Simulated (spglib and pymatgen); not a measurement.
S: one structure

Space group P2₁/c (No. 14); a = 9.9463 Å, b = 7.8826 Å, c = 9.7147 Å, α = 90.00°, β = 101.39°, γ = 90.00°

| atom | site | symmetry | x | y | z |
|---|---|---|---|---|---|
| S | 4e | 1 | 0.3171 | 0.0814 | 0.1046 |
| S | 4e | 1 | 0.5381 | 0.3859 | 0.3337 |
| S | 4e | 1 | 0.0674 | 0.7829 | 0.0763 |
| S | 4e | 1 | 0.2217 | 0.1148 | 0.2627 |
| S | 4e | 1 | 0.2223 | 0.5976 | 0.1354 |
| S | 4e | 1 | 0.3775 | 0.6866 | 0.0458 |
| S | 4e | 1 | 0.0605 | 0.9194 | 0.2452 |

Primitive lattice vectors (Å):
```
 9.9463   0.0000   0.0000
 0.0000   7.8826   0.0000
-1.9193   0.0000   9.5232
```

**Question.** Compute the reciprocal basis b1, b2, b3 (a_i·b_j = 2π δ_ij).

**Answer.** rows in 1/Å:
```
0.6317  0.0000  0.1273
0.0000  0.7971  0.0000
0.0000  0.0000  0.6598
```

Zone volume 0.3322 Å⁻³.

**Question.** Reduce the Γ-centred 4×4×4 Monkhorst–Pack mesh by symmetry and time reversal: how many points are left?

**Answer.** 30 of 64.

Structure: Materials Project mp-557559, relaxed with DFT. Analysis: spglib and pymatgen, 0.01 Å.
